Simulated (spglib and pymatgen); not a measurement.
Dy₂OsC₂: orthorhombic, a = 6.4250 Å, b = 5.1206 Å, c = 9.7683 Å, α = 90.00°, β = 90.00°, γ = 90.00°.

Task: Give the spacings of the planes (123) and (2 -2 1) and the angle between them.

Result: d(123) = 1.921 Å, d(2 -2 1) = 1.961 Å, angle between normals 105.9°; both lie in the zone [8 5 -6].

Task: Give the spacings of the planes (3 1 -2) and (122) and the angle between them.

Result: d(3 1 -2) = 1.832 Å, d(122) = 2.138 Å, angle between normals 65.2°; both lie in the zone [6 -8 5].

Task: Compute d for (3 0 -2) and (-1 0 2) and their interplanar angle.

Result: d(3 0 -2) = 1.961 Å, d(-1 0 2) = 3.888 Å, angle between normals 150.9°; both lie in the zone [0 -1 0].

Structure: Materials Project mp-1213167, relaxed with DFT. By spglib and pymatgen, symprec 0.01 Å.
